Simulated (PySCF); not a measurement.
Gas-phase reaction: SiHCl₃ + 3 H₃SiNH₂ ⇌ 3 HCl + 3 HSiNH₂ + SiH₄

Energies from PySCF (xtb for GFN2), thermal terms from the rigid-rotor harmonic-oscillator model, ideal gas at 1 bar. † marks an energy on the PBE0/def2-TZVP geometry and frequencies; other levels use their own. CCSD(T) freezes the core. 6-31G* has spherical d functions here. All species are closed-shell singlets. B3LYP is the form with VWN-RPA correlation. H₃SiNH₂, HSiNH₂: computed as isolated molecules; such fragments, hydroxides, amides, oligomers or adducts are transient or little studied in the gas. CCSD(T) isn't extrapolated to the basis-set limit; its ΔH°(298 K) is 637.4 kJ in def2-SVP and 694.0 kJ in def2-TZVPP. The harmonic model lacks anharmonicity and excited electronic states, which grow with temperature; levels with a mode under 35 cm⁻¹ are left out. Internal rotation in H₃SiNH₂, HSiNH₂ is treated as a harmonic vibration of one conformer, which makes the entropy rough.

```json
[
 {"level": "B3LYP/def2-TZVP†", "ΔE electronic, kJ": "695", "ΔH°(298 K), kJ": "674", "ΔS°(298 K), J/K": "394", "ΔG°(2000 K), kJ": "-73"},
 {"level": "CCSD(T)/def2-SVP†", "ΔE electronic, kJ": "658", "ΔH°(298 K), kJ": "637", "ΔS°(298 K), J/K": "394", "ΔG°(2000 K), kJ": "-109"},
 {"level": "CCSD(T)/def2-TZVPP†", "ΔE electronic, kJ": "715", "ΔH°(298 K), kJ": "694", "ΔS°(298 K), J/K": "394", "ΔG°(2000 K), kJ": "-53"},
 {"level": "GFN2-xTB", "ΔE electronic, kJ": "898", "ΔH°(298 K), kJ": "867", "ΔS°(298 K), J/K": "406", "ΔG°(2000 K), kJ": "91"},
 {"level": "HF/6-31G*", "ΔE electronic, kJ": "733", "ΔH°(298 K), kJ": "710", "ΔS°(298 K), J/K": "397", "ΔG°(2000 K), kJ": "-49"},
 {"level": "HF/def2-TZVP†", "ΔE electronic, kJ": "751", "ΔH°(298 K), kJ": "730", "ΔS°(298 K), J/K": "394", "ΔG°(2000 K), kJ": "-16"},
 {"level": "PBE/def2-SVP", "ΔE electronic, kJ": "683", "ΔH°(298 K), kJ": "662", "ΔS°(298 K), J/K": "399", "ΔG°(2000 K), kJ": "-95"},
 {"level": "PBE0/def2-TZVP", "ΔE electronic, kJ": "751", "ΔH°(298 K), kJ": "730", "ΔS°(298 K), J/K": "394", "ΔG°(2000 K), kJ": "-17"},
 {"level": "r2SCAN/def2-TZVP†", "ΔE electronic, kJ": "786", "ΔH°(298 K), kJ": "765", "ΔS°(298 K), J/K": "394", "ΔG°(2000 K), kJ": "18"},
 {"level": "ωB97M-V/def2-TZVP†", "ΔE electronic, kJ": "735", "ΔH°(298 K), kJ": "714", "ΔS°(298 K), J/K": "394", "ΔG°(2000 K), kJ": "-33"}
]
```
ΔH° is lowest at CCSD(T)/def2-SVP† and highest at GFN2-xTB. No reference value is set beside these.
